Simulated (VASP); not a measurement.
# A VASP study of InTe2Pb (revPBE + dDsC): structure first, properties next, part 2 of 5

What structure does InTe2Pb take at this level, and what are its properties? The cell is invented: it takes the structure of a Materials Project entry for InSnTe2 (space group 166 there), with some of its atoms replaced by other elements, volume scaled by an estimate. It may not be a known or stable phase. The atoms of the start are displaced at random from the sites of a R-3m cell.

VASP 6.6.1; revPBE with dDsC; plane waves and PAW (Pb_d, Te, In_d); invented cell.

Still holding for the runs below: This run has no spin polarisation. Its electron count is odd, so without a moment it is a metal by construction. The k-mesh is coarse for a metal.

So far. Step 2 (Rough relaxation of the start cell): It ends with a largest force of 0.027 eV/Å and a pressure of -0.09 GPa.

### Step 3. Relaxing cell and atoms (revPBE + dDsC)

Properties are meant for the cell that this level of theory prefers, so cell and atoms are relaxed first (ISIF = 3) until forces and stress are small; EDIFFG sets the threshold.

INCAR reads:

```
SYSTEM = InTe2Pb
PREC = Accurate
ENCUT = 400
EDIFF = 1E-06
NELM = 100
ISMEAR = 0
SIGMA = 0.05
LREAL = .FALSE.
ALGO = Normal
GGA = RE
IVDW = 4
NBANDS = 25
LORBIT = 11
LWAVE = .FALSE.
LCHARG = .FALSE.
KPAR = 2
IBRION = 2
NSW = 60
ISIF = 3
EDIFFG = -0.01
```

POSCAR reads:

```
InTe2Pb
1.0
    3.8027848300     -2.1972102500      0.0000000000
    3.8027848300      2.1972102500      0.0000000000
   -2.5294123000      0.0000000000      7.5116308000
Pb Te In
1 2 1
Direct
    0.4997816110      0.4997816110      0.4996186320
    0.2528107960      0.2528107960      0.7601623370
    0.7454468450      0.7454468450      0.2377486990
    0.9997526650      0.9997526650      0.0000693320
```

KPOINTS reads:

```
Automatic mesh
0
Gamma
6 6 3
0 0 0
```

The projector-augmented-wave data sets are Pb_d, Te and In_d (PBE family, release 64).

The cell reached was symmetrised within 0.01 Å before this step, which raises the operations from 1 to 2, which the run then keeps.

Run with:

```
$ mpirun -np 2 vasp_std
```

Numbers of over 12 decimals in the logs are rounded to 6 here.

The log of the run:

```text
[banner, memory and clock lines left out]
running    2 mpi-ranks, on    1 nodes
 distrk:  each k-point on    1 cores,    2 groups
 distr:  one band on    1 cores,    1 groups

 POSCAR found type information on POSCAR PbTeIn
 POSCAR found :  3 types and       4 ions
 [... a notice as in an earlier step ...]

 LDA part: xc-table for (Slater+PW92), standard interpolation
 POSCAR, INCAR and KPOINTS ok, starting setup
 FFT: planning ... GRIDC
 FFT: planning ... GRID_SOFT
 FFT: planning ... GRID
 WAVECAR not read
 entering main loop
       N       E                     dE             d eps       ncg     rms          rms(c)
DAV:   1     0.319131693275E+03    0.31913E+03   -0.14959E+04  1700   0.132E+03
DAV:   2     0.179447082105E+02   -0.30119E+03   -0.29604E+03  1780   0.363E+02
DAV:   3    -0.113763689576E+02   -0.29321E+02   -0.28741E+02  2223   0.132E+02
DAV:   4    -0.124683979534E+02   -0.10920E+01   -0.10895E+01  2168   0.284E+01
DAV:   5    -0.125138137835E+02   -0.45416E-01   -0.45412E-01  2588   0.504E+00    0.597E+00
DAV:   6    -0.123583167940E+02    0.15550E+00   -0.38478E-01  2261   0.538E+00    0.377E+00
DAV:   7    -0.123649450019E+02   -0.66282E-02   -0.21951E-01  2389   0.259E+00    0.810E-01
DAV:   8    -0.123631023243E+02    0.18427E-02   -0.33001E-02  2061   0.160E+00    0.403E-01
DAV:   9    -0.123639269720E+02   -0.82465E-03   -0.25444E-03  2100   0.445E-01    0.614E-02
DAV:  10    -0.123639432599E+02   -0.16288E-04   -0.63063E-04  2310   0.246E-01    0.343E-02
DAV:  11    -0.123639646813E+02   -0.21421E-04   -0.59692E-05  2407   0.498E-02    0.227E-02
DAV:  12    -0.123639874809E+02   -0.22800E-04   -0.34167E-05  1657   0.270E-02    0.133E-02
DAV:  13    -0.123639898856E+02   -0.24047E-05   -0.86410E-06  1806   0.199E-02    0.381E-03
DAV:  14    -0.123639905149E+02   -0.62925E-06   -0.23822E-06  1722   0.755E-03
 augmentation electrons   39.069340
 total        electrons   39.069340
 augmentation electrons   854.511278850343
 total        electrons   854.511278850343
 augmentation electrons   10.277983
 soft         electrons   28.791357
 total        electrons   39.069340
 translations:           2           2           1
   1 F= -.14383920E+02 E0= -.14382368E+02  d E =-.143839E+02
 curvature:   0.00 expect dE= 0.000E+00 dE for cont linesearch  0.000E+00
 trial: gam= 0.00000 g(F)=  0.281E-03 g(S)=  0.187E-02 ort = 0.000E+00 (trialstep = 0.100E+01)
 search vector abs. value=  0.215E-02
 bond charge predicted
       N       E                     dE             d eps       ncg     rms          rms(c)
DAV:   1    -0.123743391573E+02   -0.10349E-01   -0.24599E-01  1959   0.390E+00    0.372E-01
DAV:   2    -0.123711180980E+02    0.32211E-02   -0.95538E-03  2176   0.111E+00    0.217E-01
DAV:   3    -0.123693039054E+02    0.18142E-02   -0.31372E-03  2512   0.702E-01    0.501E-02
DAV:   4    -0.123692964094E+02    0.74960E-05   -0.54296E-04  2133   0.223E-01    0.288E-02
DAV:   5    -0.123692904007E+02    0.60087E-05   -0.55766E-05  2266   0.919E-02    0.118E-02
DAV:   6    -0.123692906050E+02   -0.20436E-06   -0.48315E-06  1937   0.239E-02
 augmentation electrons   39.070733
 total        electrons   39.070733
 augmentation electrons   860.318774517115
 total        electrons   860.318774517115
 augmentation electrons   10.279510
 soft         electrons   28.791224
 total        electrons   39.070733
 translations:           2           2           1
   2 F= -.14388152E+02 E0= -.14386492E+02  d E =-.423128E-02
[... from here on, the cycles between the ionic steps are left out ...]
   3 F= -.14388369E+02 E0= -.14386701E+02  d E =-.444812E-02
   4 F= -.14388800E+02 E0= -.14387115E+02  d E =-.487943E-02
   5 F= -.14389594E+02 E0= -.14387875E+02  d E =-.567394E-02
   6 F= -.14390979E+02 E0= -.14389187E+02  d E =-.705906E-02
   7 F= -.14391327E+02 E0= -.14389514E+02  d E =-.740662E-02
   8 F= -.14389623E+02 E0= -.14387764E+02  d E =0.170393E-02
   9 F= -.14388204E+02 E0= -.14386311E+02  d E =0.312266E-02
  10 F= -.14387669E+02 E0= -.14385770E+02  d E =0.365776E-02
  11 F= -.14391800E+02 E0= -.14389929E+02  d E =-.413027E-02
  12 F= -.14391790E+02 E0= -.14389919E+02  d E =-.412098E-02
  13 F= -.14390952E+02 E0= -.14389073E+02  d E =-.328269E-02
  14 F= -.14390675E+02 E0= -.14388793E+02  d E =-.300551E-02
 curvature:  -1.08 expect dE=-0.367E-04 dE for cont linesearch -0.446E-08
 trial: gam= 0.10306 g(F)=  0.134E-04 g(S)=  0.205E-04 ort = 0.113E-05 (trialstep = 0.131E+01)
 search vector abs. value=  0.374E-04
 bond charge predicted
       N       E                     dE             d eps       ncg     rms          rms(c)
DAV:   1    -0.123727290430E+02   -0.35233E-03   -0.52593E-03  2159   0.470E-01    0.455E-02
DAV:   2    -0.123727030667E+02    0.25976E-04   -0.17708E-04  2400   0.162E-01    0.268E-02
DAV:   3    -0.123726816986E+02    0.21368E-04   -0.26057E-05  2459   0.823E-02    0.667E-03
DAV:   4    -0.123726811549E+02    0.54373E-06   -0.88368E-06  2331   0.257E-02
 augmentation electrons   39.015639
 total        electrons   39.015639
 augmentation electrons   577.332690212134
 total        electrons   577.332690212134
 augmentation electrons   10.223842
 soft         electrons   28.791796
 total        electrons   39.015639
 translations:           2           2           1
  15 F= -.14391202E+02 E0= -.14389326E+02  d E =-.527626E-03
 trial-energy change:   -0.000528  1 .order   -0.000038   -0.000045   -0.000031
 step:   4.3698(harm=  4.3698)  dis= 0.00298  next Energy=   -14.390749 (dE=-0.743E-04)
 reached required accuracy - stopping structural energy minimisation
```

Wall time 5.8 min (2 MPI ranks of AMD EPYC 7R43, shared host); peak memory 0.47 GiB; 12 min of CPU time.

OUTCAR, selected parts (step 3):

```text
  LATTYP: Found a base centered monoclinic cell.
 ALAT       =     7.6055696600
 B/A-ratio  =     0.5777897904
 C/A-ratio  =     1.0421397024
 COS(beta)  =    -0.3191258144

 Subroutine GETGRP returns: Found  2 space group operations
 (whereof  2 operations were pure point group operations)

The static configuration has the point symmetry C_1h.

 Found     34 irreducible k-points:

   k-points           NKPTS =     34   k-points in BZ     NKDIM =     34   number of bands    NBANDS=     25

   dimension x,y,z NGX =    30 NGY =   30 NGZ =   54
   dimension x,y,z NGXF=    60 NGYF=   60 NGZF=  108

   ENCUT  =  400.0 eV  29.40 Ry    5.42 a.u.   7.16  7.16 12.93*2*pi/ulx,y,z

   NELECT =      39.0000    total number of electrons

 E-fermi :   6.5471

 k-point     1 :       0.0000    0.0000    0.0000
  band No.  band energies     occupation
    ...
     15       4.6665      2.00000
     16       4.9482      2.00000
     17       5.0206      2.00000
     18       5.3307      2.00000
     19       5.3332      2.00000
     20       7.5658      0.00000
     21       7.7359      0.00000
     22       8.0848      0.00000
     23       8.1064      0.00000
     24      11.0645      0.00000
    ...

 k-point     2 :       0.1667    0.0000   -0.0000
  band No.  band energies     occupation
    ...
     15       3.6773      2.00000
     16       4.6268      2.00000
     17       4.7698      2.00000
     18       4.8924      2.00000
     19       5.5643      2.00000
     20       6.5961      0.16544
     21       8.6740      0.00000
     22       8.7537      0.00000
     23       9.1058      0.00000
     24      10.6231      0.00000
    ...

  Number of pair interactions contributing to vdW energy:   41609

  Edisp (eV):   -2.01852

  Total       0.01006    -0.02818    -0.01325     0.00000     0.00000     0.01034
  in kB       0.12810    -0.35881    -0.16874     0.00000     0.00000     0.13172
  external pressure =       -0.13 kB  Pullay stress =        0.00 kB

  energy-cutoff  :      400.00
  volume of cell :      125.83
      direct lattice vectors                 reciprocal lattice vectors
     3.823138494 -2.211130343 -0.016042430     0.130972467 -0.226128686  0.045247475
     3.823138494  2.211130343 -0.016042430     0.130972467  0.226128686  0.045247475
    -2.574880229  0.000000000  7.453198623     0.000563816  0.000000000  0.134365366

 POSITION                                       TOTAL-FORCE (eV/Angst)
 -----------------------------------------------------------------------------------
      2.53336      0.00000      3.70707        -0.001110      0.000000     -0.002710
     -0.01140      0.00000      5.66278         0.004191      0.000000     -0.003504
      5.07713      0.00000      1.74747        -0.002582      0.000000      0.008286
      5.06871      0.00000      7.41764        -0.000498      0.000000     -0.002072
 -----------------------------------------------------------------------------------
    total drift:                                0.000112      0.000000      0.000341

  FREE ENERGIE OF THE ION-ELECTRON SYSTEM (eV)
  ---------------------------------------------------
  free  energy   TOTEN  =       -14.3912024183 eV

  energy  without entropy=      -14.3874489523  energy(sigma->0) =      -14.38932569

 total charge
# of ion       s       p       d       tot
------------------------------------------
    1        1.451   0.622   9.832  11.905
    2        1.376   1.989   0.027   3.392
    3        1.376   1.989   0.027   3.392
    4        0.958   0.437   9.874  11.269
--------------------------------------------------
tot          5.161   5.038  19.759  29.958

[... 1 part as in an earlier step ...]

[... 7 further parts left out ...]
```

CONTCAR:

```
InTe2Pb
   1.00000000000000
     3.8231384942554638   -2.2111303434161238   -0.0160424296005954
     3.8231384942554638    2.2111303434161238   -0.0160424296005954
    -2.5748802291372201    0.0000000000000000    7.4531986226953748
  Pb              Te              In
     1     2     1
Direct
     0.4995356032298371    0.4995356032298371    0.4995301348637209
     0.2547330651424467    0.2547330651424467    0.7608756430249792
     0.7440328362974742    0.7440328362974742    0.2376617919519559
     0.9994904123302498    0.9994904123302498    0.9995314301593452
```

The run keeps the 2 symmetry operations of its start, so it cannot find a distortion of lower symmetry.

Step by step:

```csv
step,energy less that of the first step (eV),largest force (eV/Å),pressure (GPa),volume (Å³)
1,0.0000,0.0592,0.06,125.53
2,-0.0042,0.0511,0.00,125.72
3,-0.0044,0.0507,-0.01,125.73
4,-0.0049,0.0498,-0.03,125.76
5,-0.0057,0.0482,-0.03,125.80
6,-0.0071,0.0454,-0.06,125.90
7,-0.0074,0.0447,-0.07,125.92
8,-0.0057,0.0269,0.02,125.72
9,-0.0043,0.0164,0.07,125.58
10,-0.0037,0.0157,0.09,125.56
11,-0.0079,0.0126,-0.03,125.92
12,-0.0079,0.0131,-0.03,125.92
13,-0.0070,0.0131,-0.01,125.84
14,-0.0068,0.0133,0.00,125.81
15,-0.0073,0.0087,-0.01,125.83
```

```csv
cell as run,before,after,change
a (Å),4.392,4.417,+0.6 %
b (Å),4.392,4.417,+0.6 %
c (Å),7.926,7.885,-0.5 %
α (°),106.04,106.62,+0.6 %
β (°),106.04,106.62,+0.6 %
γ (°),60.04,60.09,+0.1 %
volume (Å³/atom),31.38,31.46,+0.2 %
```

The atoms that moved most (Å, as changes of fractional coordinates times the final cell):

```csv
atom,dx,dy,dz,length
Te2,0.013,0.000,0.005,0.014
Te3,-0.011,0.000,-0.001,0.011
```

Final coordinates:

```xyz
4
Lattice="3.8231 -2.2111 -0.0160 3.8231 2.2111 -0.0160 -2.5749 0.0000 7.4532" Properties=species:S:1:pos:R:3 pbc="T T T"
Pb    2.5334    0.0000    3.7071
Te   -0.0114    0.0000    5.6628
Te    5.0771    0.0000    1.7475
In    7.6436    0.0000   -0.0356
```

Numbers from this step:

```
irreducible k-points            : 34
symmetry operations             : 2
free energy (TOTEN)             : -14.39 eV
energy at zero smearing         : -14.39 eV
Fermi energy                    : 6.547 eV
pressure                        : -0.01332 GPa
SCF cycles over all ionic steps : 81
```

It ends with a largest force of 0.009 eV/Å and a pressure of -0.01 GPa.

(Part 2 of 5 ends here.)

[Lines on the potential files, build, host, timing and source positions are cut from VASP's logs without a mark.]

[Logs are printed without paths, hosts, clocks, repeated set-up lines and the standing remarks that a program may print on its own settings, such as how far it seeks lower states.]

[Hosts, paths, dates, database ids (printed as entryN), source tags and the programs' standing remarks are cut or masked in the printed files.]

[A measured line is paired with the nearest computed mode of its activity, which favours agreement.]

[In band tables of VASP the shares of atoms and orbitals are scaled to a sum of 1 inside the atoms' spheres.]
